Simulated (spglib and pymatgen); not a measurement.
# CaSnF$_{6}$ structure problem

This cell was written in a non-standard basis with a shifted origin.

```
CaSnF6
1.0
   -4.21892     0.00000     4.21892
    4.21892     4.21892     8.43785
    0.00000     4.21892     4.21892
Ca F Sn
1 6 1
Direct
  0.16556   0.18960   0.84018
  0.43162   0.45566   0.57412
  0.43162   0.92354   0.10624
  0.89950   0.92354   0.10624
  0.89950   0.92354   0.63836
  0.89950   0.45566   0.57412
  0.43162   0.45566   0.04200
  0.66556   0.68960   0.34018
```

Task: What is the symmetry of this crystal? Give space group, standard cell and sites.

Result: Cubic, point group m-3m, Pearson symbol cF32; the primitive cell holds 8 atoms. Sites, in one of the equivalent choices of origin:

Space group Fm-3m (No. 225); a = b = c = 8.4378 Å, α = β = γ = 90.00°

| atom | site | symmetry | x | y | z |
|---|---|---|---|---|---|
| Ca | 4a | m-3m | 0.0000 | 0.0000 | 0.0000 |
| Sn | 4b | m-3m | 0.5000 | 0.5000 | 0.5000 |
| F | 24e | 4m.m | 0.0000 | 0.0000 | 0.2661 |

Coordinates from mp-8224 of the Materials Project (computed, not measured). By spglib and pymatgen, symprec 0.01 Å.
